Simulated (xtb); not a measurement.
A run for xtb: GFN2-xTB on CH6Si2 (SMILES C[Si][SiH3]), a point of a torsion scan.

```
$ xtb mol.xyz --gfn 2 --sp --chrg 0 --uhf 0
9

C      1.75995663    -0.03533890     0.04930426
Si     0.23281121     0.68821042    -0.88238716
Si    -1.40830251    -0.91228263    -0.78878163
H      2.30065539    -0.72189556    -0.60073477
H      2.46178746     0.74531750     0.33677546
H      1.48960191    -0.57987730     0.95313909
H     -1.42124698    -2.26798545    -0.20850010
H     -1.83371947    -1.13227365    -2.18444391
H     -2.55028458    -0.24786960    -0.12982380
```

Give the final energy of this run.

-8.5856 hartree.
